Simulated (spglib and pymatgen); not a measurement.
Consider the following.

```yaml
crystal:
  lattice:
    - [4.24442, 0.00000, 0.00000]
    - [0.00000, 4.24442, 0.00000]
    - [0.00000, 0.00000, 10.03157]
  atoms:
    - { symbol: Sm, position: [0.00000, 0.50000, 0.25539] }
    - { symbol: Sm, position: [0.50000, 0.00000, 0.74461] }
    - { symbol: Ge, position: [0.00000, 0.00000, 0.50000] }
    - { symbol: Ge, position: [0.50000, 0.50000, 0.50000] }
    - { symbol: Ge, position: [0.00000, 0.50000, 0.86850] }
    - { symbol: Ge, position: [0.50000, 0.00000, 0.13150] }
    - { symbol: Ir, position: [0.00000, 0.00000, 0.00000] }
    - { symbol: Ir, position: [0.50000, 0.50000, 0.00000] }
    - { symbol: Ir, position: [0.00000, 0.50000, 0.62756] }
    - { symbol: Ir, position: [0.50000, 0.00000, 0.37244] }
```

What is the symmetry of this crystal? Give space group, standard cell and sites.

Tetragonal, point group 4/mmm, Pearson symbol tP10; the primitive cell holds 10 atoms. Sites, in one of the equivalent choices of origin:

Space group P4/nmm, origin choice 1 (No. 129); a = b = 4.244 Å, c = 10.032 Å, α = β = γ = 90.00°

| atom | site | symmetry | x | y | z |
|---|---|---|---|---|---|
| Sm | 2c | 4mm | 0.0000 | 0.5000 | 0.2554 |
| Ge | 2b | -4m2 | 0.5000 | 0.5000 | 0.5000 |
| Ge | 2c | 4mm | 0.5000 | 0.0000 | 0.1315 |
| Ir | 2a | -4m2 | 0.0000 | 0.0000 | 0.0000 |
| Ir | 2c | 4mm | 0.5000 | 0.0000 | 0.3724 |

The structure is the DFT-relaxed one (GGA, GGA+U or r2SCAN) of Materials Project entry mp-1079613. Analysis: spglib and pymatgen, 0.01 Å.
